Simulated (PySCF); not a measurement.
Gas-phase reaction: 4 CH₃SiH + 3 C₂H₆ + C₂H₂ (acetylene) ⇌ 4 (CH₃)₃Si

Energies from PySCF, thermal terms from the rigid-rotor harmonic-oscillator model, ideal gas at 1 bar. † marks an energy on the PBE0/def2-TZVP geometry and frequencies; other levels use their own. MP2 freezes the core. 6-31G* has spherical d functions here. Open shells (unrestricted): (CH₃)₃Si (multiplicity 2); the rest are closed-shell singlets. CH₃SiH, (CH₃)₃Si: computed as isolated molecules; such fragments, hydroxides, amides, oligomers or adducts are transient or little studied in the gas. MP2 isn't extrapolated to the basis-set limit; its ΔH°(298 K) is -710.6 kJ in def2-SVP and -773.1 kJ in def2-TZVPP. The harmonic model lacks anharmonicity and excited electronic states, which grow with temperature; levels with a mode under 35 cm⁻¹ are left out. Internal rotation in CH₃SiH, C₂H₆, (CH₃)₃Si is treated as a harmonic vibration of one conformer, which makes the entropy rough.

```json
[
 {"level": "HF/6-31G*", "ΔE electronic, kJ": "-741", "ΔH°(298 K), kJ": "-697", "ΔS°(298 K), J/K": "-574", "ΔG°(2500 K), kJ": "588"},
 {"level": "MP2/def2-SVP†", "ΔE electronic, kJ": "-755", "ΔH°(298 K), kJ": "-711", "ΔS°(298 K), J/K": "-578", "ΔG°(2500 K), kJ": "581"},
 {"level": "PBE0/def2-SVP†", "ΔE electronic, kJ": "-825", "ΔH°(298 K), kJ": "-781", "ΔS°(298 K), J/K": "-578", "ΔG°(2500 K), kJ": "510"},
 {"level": "ωB97M-V/def2-TZVP†", "ΔE electronic, kJ": "-727", "ΔH°(298 K), kJ": "-683", "ΔS°(298 K), J/K": "-578", "ΔG°(2500 K), kJ": "608"},
 {"level": "ωB97X-V/def2-TZVP†", "ΔE electronic, kJ": "-794", "ΔH°(298 K), kJ": "-750", "ΔS°(298 K), J/K": "-578", "ΔG°(2500 K), kJ": "542"}
]
```
ΔH° is lowest at PBE0/def2-SVP† and highest at ωB97M-V/def2-TZVP†. No reference value is set beside these.
